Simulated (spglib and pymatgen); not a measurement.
An unreduced description of a crystal follows.

```xyz
32
Lattice="4.7402 8.1675 6.2835 0.2227 7.0030 11.5643 6.5923 -4.0210 -5.0768" Properties=species:S:1:pos:R:3 pbc="T T T"
Cl     6.6407     2.0125     0.4554
Cl     5.4017    11.7528    14.5405
Cl     4.6285     4.3011     6.3933
Cl     7.5683     5.7953     5.2507
Cl     4.4740     7.9700     9.7452
Cl     2.6737     1.2968     2.3191
H      4.8079     2.0882     3.5954
H      5.7830     7.1817     5.9362
H      8.6750     3.8495     3.6205
H      9.4353     9.9812    11.5050
H      1.5957     6.2810     8.6690
H      4.5204    10.4203    12.4731
H      5.7064    -0.6832     0.0434
H     10.7103     9.3377    10.6267
H      7.9244     0.4066    -0.7076
H      9.9596     5.8948     6.2986
H      2.4943     3.5097     5.1170
H      7.5219     3.3450     2.5228
H      6.0176     5.0514     8.4710
H      7.3844     5.8745     8.0386
H      1.2845     0.5465     0.2413
H      6.2593     6.5836     9.0597
H      2.6071     3.7841     3.4908
H      4.6580     7.8908     6.9573
N      1.9411     3.6040     4.2536
N      5.3610     1.9939     4.4587
N      4.1770    10.5319    11.5121
N      6.7362     5.7021     8.8182
N      0.5660    -0.1043    -0.1059
N      7.8653     3.2334     3.4838
Rh     6.3611     3.7695     4.8175
Rh     5.6812     9.9958    10.1784
```

Question: Determine the space group and list the independent atoms.

Answer: Monoclinic, point group 2/m, Pearson symbol mP32; the primitive cell holds 32 atoms. Sites, in one of the equivalent choices of origin:

Space group P2₁/m (No. 11); a = 5.5888 Å, b = 9.8704 Å, c = 7.0463 Å, α = 90.00°, β = 93.29°, γ = 90.00°

| atom | site | symmetry | x | y | z |
|---|---|---|---|---|---|
| H | 4f | 1 | 0.0869 | 0.6115 | 0.1554 |
| H | 4f | 1 | 0.3218 | 0.5085 | 0.1614 |
| H | 4f | 1 | 0.7408 | 0.1005 | 0.0311 |
| H | 4f | 1 | 0.6144 | 0.1654 | 0.4452 |
| H | 2e | m | 0.1478 | 0.7500 | 0.4654 |
| Rh | 2e | m | 0.4940 | 0.7500 | 0.2200 |
| N | 4f | 1 | 0.2604 | 0.6018 | 0.1149 |
| N | 2e | m | 0.6675 | 0.2500 | 0.5212 |
| Cl | 2e | m | 0.3350 | 0.2500 | 0.0850 |
| Cl | 4f | 1 | 0.2438 | 0.0747 | 0.6568 |

The structure is the DFT-relaxed one (GGA, GGA+U or r2SCAN) of Materials Project entry mp-1203251. Analysis: spglib and pymatgen, 0.01 Å.
